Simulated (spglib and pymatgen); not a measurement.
# Sm3Dy: one structure

```yaml
crystal:
  lattice:
    - [5.14131, 0.00000, 0.00000]
    - [0.00000, 5.14131, 0.00000]
    - [0.00000, 0.00000, 5.14131]
  atoms:
    - { symbol: Sm, position: [0.00000, 0.50000, 0.50000] }
    - { symbol: Sm, position: [0.50000, 0.00000, 0.50000] }
    - { symbol: Sm, position: [0.50000, 0.50000, 0.00000] }
    - { symbol: Dy, position: [0.00000, 0.00000, 0.00000] }
```

Compute the reciprocal basis b1, b2, b3 (a_i·b_j = 2π δ_ij).

rows in 1/Å:
```
1.2221  0.0000  0.0000
0.0000  1.2221  0.0000
0.0000  0.0000  1.2221
```

Zone volume 1.825 Å⁻³.

Reduce the Γ-centred 8×8×8 Monkhorst–Pack mesh by symmetry and time reversal: how many points are left?

35 of 512.

Which high-symmetry points and path would a band plot use?

One answer among several that fit: the path of Hinuma et al. (seekpath, lattice type cP2): Γ–X, X–M, M–Γ, Γ–R, R–X, R–M.

```json
[
 {"point": "Γ", "k1": "0.0000", "k2": "0.0000", "k3": "0.0000"},
 {"point": "X", "k1": "0.0000", "k2": "0.5000", "k3": "0.0000"},
 {"point": "M", "k1": "0.5000", "k2": "0.5000", "k3": "0.0000"},
 {"point": "R", "k1": "0.5000", "k2": "0.5000", "k3": "0.5000"}
]
```

Coordinates from mp-972502 of the Materials Project (computed, not measured). By spglib and pymatgen, symprec 0.01 Å.
